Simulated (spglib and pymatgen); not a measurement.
Simulated powder pattern, Cu Kα1, λ = 1.54056 Å (kinematic, ideal powder, no thermal factors, no anomalous dispersion; the 14 strongest lines at most, above 1 %, up to 2θ = 90°):

```json
[
 {"2θ (°)": "25.13", "I/Imax (%)": "38"},
 {"2θ (°)": "25.70", "I/Imax (%)": "31"},
 {"2θ (°)": "26.62", "I/Imax (%)": "60"},
 {"2θ (°)": "27.69", "I/Imax (%)": "87"},
 {"2θ (°)": "27.93", "I/Imax (%)": "100"},
 {"2θ (°)": "30.05", "I/Imax (%)": "26"},
 {"2θ (°)": "32.45", "I/Imax (%)": "31"},
 {"2θ (°)": "32.78", "I/Imax (%)": "31"},
 {"2θ (°)": "32.83", "I/Imax (%)": "36"},
 {"2θ (°)": "33.00", "I/Imax (%)": "34"},
 {"2θ (°)": "35.02", "I/Imax (%)": "33"},
 {"2θ (°)": "44.03", "I/Imax (%)": "26"},
 {"2θ (°)": "47.09", "I/Imax (%)": "21"},
 {"2θ (°)": "54.84", "I/Imax (%)": "27"}
]
```

Task: Pick the candidate that matches the pattern.
(A) Na6FeS4, P6₃mc (No. 186), a = b = 8.9466 Å, c = 6.9474 Å, α = β = 90.00°, γ = 120.00°
(B) Rb4Fe2S5, P-1 (No. 2), a = 7.5081 Å, b = 8.4627 Å, c = 10.3740 Å, α = 77.81°, β = 84.29°, γ = 80.41°
(C) Rb2Mn3S4, Ibam (No. 72), a = 6.0073 Å, b = 11.3395 Å, c = 13.7468 Å, α = β = γ = 90.00°
(D) Rb4In2S5, P-1 (No. 2), a = 7.6534 Å, b = 9.4085 Å, c = 10.9142 Å, α = 72.95°, β = 70.92°, γ = 85.63°

Result: B, Rb4Fe2S5, P-1 (No. 2), a = 7.5081 Å, b = 8.4627 Å, c = 10.3740 Å, α = 77.81°, β = 84.29°, γ = 80.41°

Other candidates: Rb4In2S5, DFT-relaxed, Materials Project mp-27670; Rb2Mn3S4, DFT-relaxed, Materials Project mp-1105776; Na6FeS4, DFT-relaxed, Materials Project mp-9266.

The structure is the DFT-relaxed one (GGA, GGA+U or r2SCAN) of Materials Project entry mp-1191800. (spglib and pymatgen; tolerance 0.01 Å.)
